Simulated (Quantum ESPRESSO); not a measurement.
**How field gradients follow strain in KRb2ScF6 (Fm-3m)**

```
CELL_PARAMETERS angstrom
      0.00000     4.59944     4.59944
      4.59944     0.00000     4.59944
      4.59944     4.59944     0.00000
ATOMIC_POSITIONS crystal
  K  0.50000 0.50000 0.50000
  Rb 0.75000 0.75000 0.75000
  Rb 0.25000 0.25000 0.25000
  Sc 0.00000 0.00000 0.00000
  F  0.77884 0.22116 0.22116
  F  0.22116 0.77884 0.77884
  F  0.22116 0.77884 0.22116
  F  0.77884 0.22116 0.77884
  F  0.22116 0.22116 0.77884
  F  0.77884 0.77884 0.22116
```
The cell was made here from a computed Materials Project entry: atoms relaxed in the unchanged cell (PBE without dispersion, pw.x of a modified build of Quantum ESPRESSO, symmetry kept). The parent is KRb2ScF6 in Fm-3m; whether this form has been observed was not checked. Stability against distortions was not tested. The run has no spin polarisation.

The last row's change in full: strained by +2 % along the cube axis and by -1 % across it, atoms relaxed (PBE, pw.x of Quantum ESPRESSO); the other rows go along the same path.

Method: field gradients by the PAW reconstruction of the field gradient on a scalar-relativistic PBE ground state (Quantum ESPRESSO, JTH datasets), 22.5 Ha, k-mesh 4×4×4 through Γ. Values are those of the named site's first atom. Cores are frozen. Against all-electron runs on small test molecules, this scheme's |Vzz| missed by +10 % on K, −11 % on Sc, −6 to +4 % (−29 % in KF) on F. Rb had no test against all-electron runs.

Unchanged cell: Vzz K (a.u.) = 0.000, Vzz Rb (a.u.) = 0.000, Vzz Sc (a.u.) = 0.000, Vzz F1 (a.u.) = 0.174, Vzz F2 (a.u.) = 0.174.

Q: How do these values move along the path (axial strain (%): -2, +2)?

A: 
| axial strain (%) | Vzz K (a.u.) | Vzz Rb (a.u.) | Vzz Sc (a.u.) | Vzz F1 (a.u.) | Vzz F2 (a.u.) |
|---|---|---|---|---|---|
| -2 | -0.141 | 0.006 | -0.108 | 0.188 | 0.140 |
| 0 | 0.000 | 0.000 | 0.000 | 0.174 | 0.174 |
| +2 | 0.135 | -0.002 | 0.094 | 0.158 | 0.200 |

As single numbers, gradients under 0.02 a.u. lie near what cutoff and mesh leave (some 0.003 a.u. in our sweeps); these rows share cutoff and mesh counts, so their differences are steadier.
